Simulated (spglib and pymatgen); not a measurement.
ScPt: one structure

This cell was written in a non-standard basis with a shifted origin.

```
ScPt
1.0
   -3.14331    -0.73911    -0.62744
   -0.77359     3.19523     0.11154
   -0.18918     3.44937    -3.11556
Pt Sc
1 1
Direct
  0.48435   0.32565   0.70205
  0.98435   0.32565   0.20205
```

Find the space group, the conventional cell and the occupied Wyckoff positions.

Cubic, point group m-3m, Pearson symbol cP2, CsCl type structure; the primitive cell holds 2 atoms. Sites, in one of the equivalent choices of origin:

Space group Pm-3m (No. 221); a = b = c = 3.289 Å, α = β = γ = 90.00°

```json
[
 {"atom": "Sc", "site": "1b", "symmetry": "m-3m", "x": "0.5000", "y": "0.5000", "z": "0.5000"},
 {"atom": "Pt", "site": "1a", "symmetry": "m-3m", "x": "0.0000", "y": "0.0000", "z": "0.0000"}
]
```

Coordinates from mp-892 of the Materials Project (computed, not measured). Analysis: spglib and pymatgen, 0.01 Å.
